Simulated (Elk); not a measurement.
# Cost against accuracy: rgkmax for AlAs (F-43m, 2 atoms in the cell)

```
AlAs
1.0
    0.00000     2.78767     2.78767
    2.78767     0.00000     2.78767
    2.78767     2.78767     0.00000
Al As
1 1
Cartesian
  0.00000   0.00000   0.00000
  4.18150   4.18150   4.18150
```

Method of the run: PBEsol, all-electron FP-LAPW, Elk's shipped species files, APW+lo basis with extra local orbitals in Elk 10.2.4.

Base settings: xctype = 22; rgkmax = 7.5; stype = 0; swidth = 0.0001 Ha; ngridk = 6 6 6; vkloff = 0.5 0.5 0.5; gmaxvr = 14 1/bohr; nxlo = 2; lorbcnd = true; rmtscf = 0.93.

Misses are taken against the tightest run, 9.19, which need not be fully converged itself. The energy is the total energy (no entropy term) per atom.

Core times come from one kind of shared machine and are given to one figure; runs under 30 s give none.

The starting cell comes from a database of computed structures (which also holds hypothetical and non-ambient phases and stackings), without a prior relaxation at this level. Its lattice was rescaled by a random factor within 2.5 % of one. Values depend on the basis (sphere radii, cutoffs, local orbitals), which need not be converged. Another mesh or the band path of this cell gives a smaller gap, so this value is not converged in the mesh.

```
rgkmax  energy less reference (meV/atom)  gap on the mesh less reference (eV)  core time / reference (rough)
------  --------------------------------  -----------------------------------  -----------------------------
4.74                              887.53                                0.053                              –
5.3                               490.69                                0.002                              –
5.81                              268.84                                0.006                              –
6.27                              153.67                                0.002                              –
6.71                               87.00                                0.002                            0.3
7.12                               49.40                                0.001                            0.3
7.5                                28.30                                0.001                            0.4
8.04                               11.69                                0.000                            0.6
8.55                                4.09                                0.000                            0.7
9.19                                0.00                                0.000                              1
```

The last two settings still differ by 4.1 meV/atom, so the table cannot show that the reference is converged.

Coarsest setting among those run that, with all tighter ones, holds the energy within 20 meV/atom of the reference: 8.04, off by 12 meV/atom; its saving against the reference is no more than about a factor of 2 in time.

Coarsest setting among those run that, with all tighter ones, holds the energy within 10 meV/atom of the reference: 8.55, off by 4.1 meV/atom; its saving against the reference is no more than about a factor of 2 in time.

The step from 6.71 to 8.55: it takes the miss in the energy from 87 to 4.1 meV/atom, for roughly 2 times the time.
